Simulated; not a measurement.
CH₆AsBO, singlet, at a GFN2-xTB geometry; PBE/def2-SVP.

The input:
Input for the program:
```yaml
crystal:
  periodic: [false, false, false]
  atoms:
    - {symbol: B, position_ang: [0.70077100, 0.72714048, -0.03866957]}
    - {symbol: As, position_ang: [-0.66233409, -0.82147451, 0.15635255]}
    - {symbol: H, position_ang: [-0.62662595, -1.09887030, -1.32130335]}
    - {symbol: H, position_ang: [-1.84701576, 0.07197213, -0.07663467]}
    - {symbol: C, position_ang: [0.45495797, 1.95064635, -1.02115040]}
    - {symbol: H, position_ang: [1.21371603, 1.96896064, -1.80223197]}
    - {symbol: H, position_ang: [0.53972577, 2.89904878, -0.49346560]}
    - {symbol: H, position_ang: [-0.51936903, 1.92264376, -1.50632643]}
    - {symbol: O, position_ang: [1.85198459, 0.74715014, 0.63965991]}
    - {symbol: H, position_ang: [2.04711411, 0.02812226, 1.24329896]}
basis:
  gaussian:
    orbitals: def2-SVP
hamiltonian:
  xc: pbe
```

What the program printed (banner, timings and long lists left out):

```
Functional definition: PBE
1166 factors; their error is unknown
mean field evaluation 1: about -64666.2678 eV, gradient 6.9e1 eV
mean field evaluation 2: about -64642.4310 eV, gradient 1.2e2 eV
mean field evaluation 4: about -64676.2249 eV, gradient 8.6e0 eV
mean field evaluation 8: about -64676.3854 eV, gradient 1.3e-1 eV
mean field evaluation 16: about -64676.3289 eV, gradient 1.4e-4 eV
mean field -64676.32893739 eV, -2376.8112492586 hartree, gradient 3.2e-5 eV, S^2 0.000000; 0 other end points of the search recorded, 0 dependent functions left out
reference -64676.32896886 eV, -2376.8112504152 hartree; 29, 29 occupied and 75, 75 virtual orbitals, 1166 factors
Total energy: -64676.32896886 eV, -2376.8112504152 hartree
```
